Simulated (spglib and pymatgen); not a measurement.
```
VFe2(CuO2)3
1.0
    3.06263     0.00000     0.00000
   -1.53131     2.65232     0.00000
    0.00000     0.00000    17.32389
V Fe Cu O
1 2 3 6
Direct
  0.00000   0.00000   0.00000
  0.66667   0.33333   0.33338
  0.33333   0.66667   0.66662
  0.00000   0.00000   0.50000
  0.66667   0.33333   0.83323
  0.33333   0.66667   0.16677
  0.66667   0.33333   0.72654
  0.33333   0.66667   0.27346
  0.33333   0.66667   0.06035
  0.66667   0.33333   0.93965
  0.00000   0.00000   0.39340
  0.00000   0.00000   0.60660
```

Task: Give the reciprocal lattice vectors (with 2π) and the volume of the Brillouin zone.

Result: rows in 1/Å:
```
2.0516  1.1845  0.0000
0.0000  2.3689  0.0000
0.0000  0.0000  0.3627
```

Zone volume 1.763 Å⁻³.

Task: How many irreducible k-points remain of a Γ-centred 12×12×2 mesh, with time reversal?

Result: 38 of 288.

Coordinates from mp-1216357 of the Materials Project (computed, not measured). Worked out with spglib and pymatgen to 0.01 Å.
